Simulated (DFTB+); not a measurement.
DFTB+ input (SCC-DFTB): The folder sk holds the Slater-Koster set scc that CP2K ships.

```
Geometry = xyzFormat {
11

C      1.93167300    -0.23326600     0.04954200
C      0.62367000    -0.46997200    -0.30476800
O      0.14385400    -1.35576800    -1.08410700
C     -0.40748200     0.47185200     0.33305900
O     -0.16589300     1.38616200     1.10608100
C     -1.84424900     0.18758000    -0.07585200
H      2.72525600    -0.85110800    -0.35437400
H      2.17803900     0.56792400     0.73121700
H     -1.93564500     0.24877400    -1.16158200
H     -2.10172200    -0.84158200     0.17996400
H     -2.51129100     0.89568500     0.41709200
}
Driver = GeometryOptimization {
  Optimizer = Rational {}
  MaxSteps = 500
  OutputPrefix = "geo_end"
  Convergence { GradElem = 1e-5 }
}
Hamiltonian = DFTB {
  SCC = Yes
  SCCTolerance = 1e-8
  MaxSCCIterations = 300
  Charge = -1
  SlaterKosterFiles = Type2FileNames {
    Prefix = "sk/"
    Separator = ""
    Suffix = ".spl"
    LowerCaseTypeName = Yes
  }
  MaxAngularMomentum {
    C = "p"
    H = "s"
    O = "p"
  }
  Filling = Fermi { Temperature [K] = 0 }
}
ParserOptions { ParserVersion = 14 }
```

Output:

```
|===============================================================================
|
|
|  Copyright (C) 2006 - 2025  DFTB+ developers group
|
|===============================================================================
|
|  When publishing results obtained with DFTB+, please cite the following
|  reference:
|
|    Recent Developments in DFTB+, a Software Package for Efficient Atomistic
|    Quantum Mechanical Simulations, J. Phys. Chem. A 129, 5373−5390 (2025).
|    [https://doi.org/10.1021/acs.jpca.5c01146]
|
|  You should also cite additional publications crediting the parametrization
|  data you use. Please consult the documentation of the SK-files for the
|  references.
|
|===============================================================================

Reading input file 'dftb_in.hsd'
Parser version: 14

--------------------------------------------------------------------------------
Reading SK-files:
./sk/cc.spl
./sk/co.spl
./sk/ch.spl
./sk/oo.spl
./sk/oh.spl
./sk/hh.spl
Done.

Processed input in HSD format written to 'dftb_pin.hsd'

Starting initialization...
--------------------------------------------------------------------------------
WARNING!
-> Dipole printed for a charged system : origin dependent quantity
Mode:                        Geometry optimisation relaxation
Self consistent charges:     Yes
SCC-tolerance:                 0.100000E-07
Max. scc iterations:                    300
Shell resolved Hubbard:      No
Spin polarisation:           No
Nr. of up electrons:            17.000000
Nr. of down electrons:          17.000000
Periodic boundaries:         No
Electronic solver:           Relatively robust
Mixer:                       Broyden mixer
Mixing parameter:                  0.200000
Nr. of chrg. vec. in memory:            300
Max. SCC-cycles:                        300
Max. nr. of geometry steps:             500
Electronic temperature:              0.100000E-07 H      0.272114E-06 eV
Initial charges:             Set automatically (system chrg:  -0.100E+01)
Included shells:             C:  s, p
                             O:  s, p
                             H:  s
Extra options:
[...]
    7       0.04095530
    8       0.03890202
    9       0.06165571
   10       0.06165153
   11       0.03007647

Nr. of electrons (up):     34.00000000
Atom populations (up)
 Atom       Population
    1       4.50393301
    2       3.74679387
    3       6.62888110
    4       3.69219941
    5       6.43289500
    6       4.22853864
    7       0.95904470
    8       0.96109798
    9       0.93834429
   10       0.93834847
   11       0.96992353

l-shell populations (up)
 Atom Sh.   l       Population
    1   1   0       1.25495901
    1   2   1       3.24897400
    2   1   0       1.12052785
    2   2   1       2.62626602
    3   1   0       1.78372016
    3   2   1       4.84516095
    4   1   0       1.17667964
    4   2   1       2.51551977
    5   1   0       1.76175358
    5   2   1       4.67114142
    6   1   0       1.26523229
    6   2   1       2.96330636
    7   1   0       0.95904470
    8   1   0       0.96109798
    9   1   0       0.93834429
   10   1   0       0.93834847
   11   1   0       0.96992353

Orbital populations (up)
 Atom Sh.   l   m       Population  Label
    1   1   0   0       1.25495901  s
    1   2   1  -1       1.10908106  p_y
    1   2   1   0       1.21188811  p_z
    1   2   1   1       0.92800482  p_x
    2   1   0   0       1.12052785  s
    2   2   1  -1       0.86328744  p_y
    2   2   1   0       0.89020445  p_z
    2   2   1   1       0.87277413  p_x
    3   1   0   0       1.78372016  s
    3   2   1  -1       1.50195508  p_y
    3   2   1   0       1.49252498  p_z
    3   2   1   1       1.85068089  p_x
    4   1   0   0       1.17667964  s
    4   2   1  -1       0.82516826  p_y
    4   2   1   0       0.79375618  p_z
    4   2   1   1       0.89659534  p_x
    5   1   0   0       1.76175358  s
    5   2   1  -1       1.40881663  p_y
    5   2   1   0       1.37388508  p_z
    5   2   1   1       1.88843971  p_x
    6   1   0   0       1.26523229  s
    6   2   1  -1       0.97109379  p_y
    6   2   1   0       0.97795811  p_z
    6   2   1   1       1.01425445  p_x
    7   1   0   0       0.95904470  s
    8   1   0   0       0.96109798  s
    9   1   0   0       0.93834429  s
   10   1   0   0       0.93834847  s
   11   1   0   0       0.96992353  s

Fermi level:                         0.0987770308 H            2.6879 eV
Band energy:                        -7.1284914102 H         -193.9761 eV
TS:                                  0.0000000000 H            0.0000 eV
Band free energy (E-TS):            -7.1284914102 H         -193.9761 eV
Extrapolated E(0K):                 -7.1284914102 H         -193.9761 eV
Input / Output electrons (q):     34.0000000000     34.0000000000

Energy H0:                         -15.9400889182 H         -433.7519 eV
Energy SCC:                          0.1786210200 H            4.8605 eV
Total Electronic energy:           -15.7614678981 H         -428.8914 eV
Repulsive energy:                    0.3771359435 H           10.2624 eV
Total energy:                      -15.3843319546 H         -418.6290 eV
Extrapolated to 0:                 -15.3843319546 H         -418.6290 eV
Total Mermin free energy:          -15.3843319546 H         -418.6290 eV
Force related energy:              -15.3843319546 H         -418.6290 eV

Non-constrained calculation

SCC converged

Full geometry written in geo_end.{xyz|gen}

Warning: dipole moment is not defined absolutely!
Dipole moment:   -1.31100894    0.65425835    0.36933051 au
Dipole moment:   -3.33225262    1.66295899    0.93874460 Debye

Geometry converged
```

The dipole moment of an ion depends on the origin.

The geometry given is a B3LYP-D3(BJ)/def2-TZVP minimum.
